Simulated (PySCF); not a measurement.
Gas-phase reaction: 2 Ga(CH₃)₂Cl + H₂ = 2 GaH₂Cl + 2 C₂H₅

Method: PySCF energies plus ideal-gas RRHO corrections (1 bar). S°(298 K) at PBE0/def2-TZVP differs from the NASA 1993 table for C₂H₅ (+9 J/mol/K); whether the harmonic model or the table's entry is off was not settled. † marks an energy on the PBE0/def2-TZVP geometry and frequencies; other levels use their own. CCSD(T) freezes the core. 6-31G* has spherical d functions here. Open shells (unrestricted): C₂H₅ (multiplicity 2); the rest are closed-shell singlets. B3LYP is the form with VWN-RPA correlation. Ga: all electrons, no relativistic terms. Methyl groups turn as free rotors in Ga(CH₃)₂Cl. Ga(CH₃)₂Cl, GaH₂Cl: computed as isolated molecules; such fragments, hydroxides, amides, oligomers or adducts are transient or little studied in the gas. CCSD(T) isn't extrapolated to the basis-set limit. The harmonic model lacks anharmonicity and excited electronic states, which grow with temperature; levels with a mode under 35 cm⁻¹ are left out. Internal rotation in C₂H₅ is treated as a harmonic vibration of one conformer, which makes the entropy rough.

ΔH° and ΔS° at 298 K: B3LYP/6-31G* 432 kJ, 201 J/K; B3LYP/def2-TZVP† 424 kJ, 201 J/K; CCSD(T)/def2-SVP† 427 kJ, 201 J/K; HF/def2-TZVP† 289 kJ, 201 J/K.

Question: With the heat capacities included, give log10 K (1 bar) at 500, 600, 800, 1000, 2500 K from B3LYP/6-31G*, B3LYP/def2-TZVP†, CCSD(T)/def2-SVP†, HF/def2-TZVP†.

Answer: 
```
T (K)  B3LYP/6-31G*  B3LYP/def2-TZVP†  CCSD(T)/def2-SVP†  HF/def2-TZVP†
-----  ------------  ----------------  -----------------  -------------
500           -34.7             -33.9              -34.2          -19.8
600           -27.2             -26.5              -26.8          -14.8
800           -17.9             -17.4              -17.6           -8.6
1000          -12.3             -11.9              -12.0           -4.8
2500            1.3               1.3                1.3            4.2
```
